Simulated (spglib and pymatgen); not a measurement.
# Eu2Sn2O7 in Fd-3m

```cif
data_Eu16O56Sn16
_chemical_formula_sum 'Eu16 Sn16 O56'
_space_group_name_H-M_alt 'Fd-3m :1'
_space_group_IT_number 227
_space_group_name_Hall 'F 4d 2 3 -1d'
_cell_length_a 10.53079
_cell_length_b 10.53079
_cell_length_c 10.53079
_cell_angle_alpha 90.000
_cell_angle_beta 90.000
_cell_angle_gamma 90.000
loop_
_atom_site_label
_atom_site_type_symbol
_atom_site_symmetry_multiplicity
_atom_site_Wyckoff_symbol
_atom_site_fract_x
_atom_site_fract_y
_atom_site_fract_z
_atom_site_occupancy
Eu1 Eu 16 d 0.62500 0.62500 0.62500 1
Sn1 Sn 16 c 0.12500 0.12500 0.12500 1
O1 O 48 f 0.00000 0.00000 0.20932 1
O2 O 8 b 0.50000 0.50000 0.50000 1
```

Question: Decompose the zone-centre vibrations into irreducible representations and say which are IR or Raman active.

Answer: Point group m-3m, 22 atoms in the primitive cell, 66 modes. Γ = A1g + Eg + 2T1g + 4T2g + 3A2u + 3Eu + 8T1u + 4T2u. Acoustic: T1u. IR active: 7T1u. Raman active: A1g + Eg + 4T2g. Silent: 2T1g + 3A2u + 3Eu + 4T2u. (Labels as in phonopy's character tables, standard setting.)

Structure: Materials Project mp-505306, relaxed with DFT. By spglib and pymatgen, symprec 0.01 Å.
